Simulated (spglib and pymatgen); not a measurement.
Space group P6₃/mmc (No. 194); a = b = 8.482 Å, c = 21.434 Å, α = β = 90.00°, γ = 120.00°

```
atom  site  symmetry       x       y       z
----  ----  --------  ------  ------  ------
Cs      4f       3m.  0.3333  0.6667  0.0679
Cs      2b      -6m2  0.0000  0.0000  0.2500
Er      4f       3m.  0.6667  0.3333  0.1559
I      12k       .m.  0.3295  0.1648  0.0852
I       6h       mm2  0.5050  0.0100  0.2500
```

Primitive lattice vectors (Å):
```
 8.4823   0.0000   0.0000
-4.2411   7.3459   0.0000
 0.0000   0.0000  21.4341
```

### Question
Compute the reciprocal basis b1, b2, b3 (a_i·b_j = 2π δ_ij).

### Answer
rows in 1/Å:
```
0.7407  0.4277  0.0000
0.0000  0.8553  0.0000
0.0000  0.0000  0.2931
```

Zone volume 0.1857 Å⁻³.

### Question
How many irreducible k-points remain of a Γ-centred 3×3×1 mesh, with time reversal?

### Answer
3 of 9.

### Question
Give a standard band path and its points in this reciprocal basis.

### Answer
Several could match; the one computed here: the path of Hinuma et al. (seekpath, lattice type hP2): Γ–M, M–K, K–Γ, Γ–A, A–L, L–H, H–A, L–M, H–K.

```tsv
point	k1	k2	k3
Γ	0.0000	0.0000	0.0000
M	0.5000	0.0000	0.0000
K	0.3333	0.3333	0.0000
A	0.0000	0.0000	0.5000
L	0.5000	0.0000	0.5000
H	0.3333	0.3333	0.5000
```

The structure is the DFT-relaxed one (GGA, GGA+U or r2SCAN) of Materials Project entry mp-1194135. (spglib and pymatgen; tolerance 0.01 Å.)
